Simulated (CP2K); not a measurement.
Two runs for the N K edge of 5-borylpyrimidine. Run A: CP2K XAS_TDP, all-electron GAPW, PBEh(45%), aug-cc-pVDZ, TDA, no relativity. Run B differs in one setting.

First lines with a strength over 0.0015. A:

```tsv
atom	energy (eV)	states	strength, one atom
N4 (bonded to 2 C), 2 alike	394.92	1	0.0502
	399.12	1	0.0031
	400.49	1	0.0020
	402.41	1	0.0020
	402.63	1	0.0039
```

B:

```tsv
atom	energy (eV)	states	strength, one atom
N4 (bonded to 2 C), 2 alike	399.84	1	0.0495
	404.04	1	0.0030
	405.41	1	0.0019
	407.33	1	0.0020
	407.55	1	0.0039
```

Question: Which was it: GW2X switched on, the functional, the basis, scalar relativity switched on?

GW2X switched on. GW2X shifts an atom's lines together and keeps their spacings. Against PBEh(45%) in aug-cc-pVDZ, the leading line moves by +4.92 eV, to 399.84 eV.

Measured cost of this study's runs, whether or not they are used above (CP2K, core-level spectrum, PBEh(45%), all-electron, C4H5BN2, 12 atoms, basis aug-cc-pVDZ): 2 runs, 32 s to 1.7 min each, on 2 threads of Arm Neoverse V1, shared host.

[Banner, clock and machine lines of the logs are left out without a mark of their own.]

[Logs are printed without paths, hosts, clocks, repeated set-up lines and the standing remarks that a program may print on its own settings, such as how far it seeks lower states.]

[Hosts, paths, dates, database ids (printed as entryN), source tags and the programs' standing remarks are cut or masked in the printed files.]
